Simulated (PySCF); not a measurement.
Precursor series Zr N(CH3)2-Br. Isolated molecules, 0 K electronic values unless said otherwise. One relaxed conformer stands for each flexible species; it need not be the lowest.

Level of theory: TPSSh-D3(BJ)/def2-TZVP // PBE-D3(BJ)/def2-SVP (PySCF). 

```json
[
 {"species": "1 of 4 N(CH3)2 replaced by Br ([Zr(N(CH3)2)3(Br)])", "LUMO (eV)": "-0.77", "coordination number": "7", "HOMO–LUMO gap (eV)": "5.05"},
 {"species": "2 of 4 N(CH3)2 replaced by Br ([Zr(N(CH3)2)2(Br)2])", "LUMO (eV)": "-1.84", "coordination number": "6", "HOMO–LUMO gap (eV)": "4.35"},
 {"species": "3 of 4 N(CH3)2 replaced by Br ([Zr(N(CH3)2)(Br)3])", "LUMO (eV)": "[?]", "coordination number": "[?]", "HOMO–LUMO gap (eV)": "4.05"},
 {"species": "4 of 4 N(CH3)2 replaced by Br ([Zr(Br)4])", "LUMO (eV)": "-3.32", "coordination number": "4", "HOMO–LUMO gap (eV)": "[?]"}
]
```

Question: Some entries are withheld; supply them.

Answer: 
- 3 of 4 N(CH3)2 replaced by Br ([Zr(N(CH3)2)(Br)3]), LUMO (eV): -2.69
- 3 of 4 N(CH3)2 replaced by Br ([Zr(N(CH3)2)(Br)3]), coordination number: 5
- 4 of 4 N(CH3)2 replaced by Br ([Zr(Br)4]), HOMO–LUMO gap (eV): 4.95
